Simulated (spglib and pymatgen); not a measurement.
**YbPd₂ in I4/mmm**

Space group I4/mmm (No. 139); a = b = 3.853 Å, c = 8.685 Å, α = β = γ = 90.00°

```
atom  site  symmetry       x       y       z
----  ----  --------  ------  ------  ------
Yb      2a     4/mmm  0.0000  0.0000  0.0000
Pd      4d      -4m2  0.0000  0.5000  0.2500
```

In a 2×2×2 supercell of the conventional cell, repeated periodically, the Pd atom at (0.0000, 0.5000, 0.2500) of the first cell is removed; no atom relaxes.

Problem. What space group results, and how do the sites split?

Solution. Tetragonal, point group -42m (order 8, from 16), Pearson symbol tP47. Sites in one of the equivalent settings:

Space group P-4m2 (No. 115); a = 7.7065 Å, b = 7.7065 Å, c = 17.3691 Å, α = 90.00°, β = 90.00°, γ = 90.00°

| atom | site | symmetry | x | y | z |
|---|---|---|---|---|---|
| Yb | 4k | .m. | 0.2500 | 0.5000 | 0.1250 |
| Yb | 4k | .m. | 0.5000 | 0.2500 | 0.3750 |
| Yb | 4j | .m. | 0.2500 | 0.0000 | 0.1250 |
| Yb | 4j | .m. | 0.0000 | 0.2500 | 0.3750 |
| Pd | 1c | -4m2 | 0.5000 | 0.5000 | 0.5000 |
| Pd | 2g | 2mm. | 0.0000 | 0.5000 | 0.0000 |
| Pd | 2g | 2mm. | 0.0000 | 0.5000 | 0.5000 |
| Pd | 1a | -4m2 | 0.0000 | 0.0000 | 0.0000 |
| Pd | 1d | -4m2 | 0.0000 | 0.0000 | 0.5000 |
| Pd | 4h | ..2 | 0.2500 | 0.2500 | 0.0000 |
| Pd | 4i | ..2 | 0.2500 | 0.2500 | 0.5000 |
| Pd | 8l | 1 | 0.2500 | 0.2500 | 0.2500 |
| Pd | 2f | 2mm. | 0.5000 | 0.5000 | 0.2500 |
| Pd | 2g | 2mm. | 0.5000 | 0.0000 | 0.2500 |
| Pd | 2g | 2mm. | 0.0000 | 0.5000 | 0.2500 |
| Pd | 2e | 2mm. | 0.0000 | 0.0000 | 0.2500 |

The structure is the DFT-relaxed one (GGA, GGA+U or r2SCAN) of Materials Project entry mp-1063517. Analysis: spglib and pymatgen, 0.01 Å.
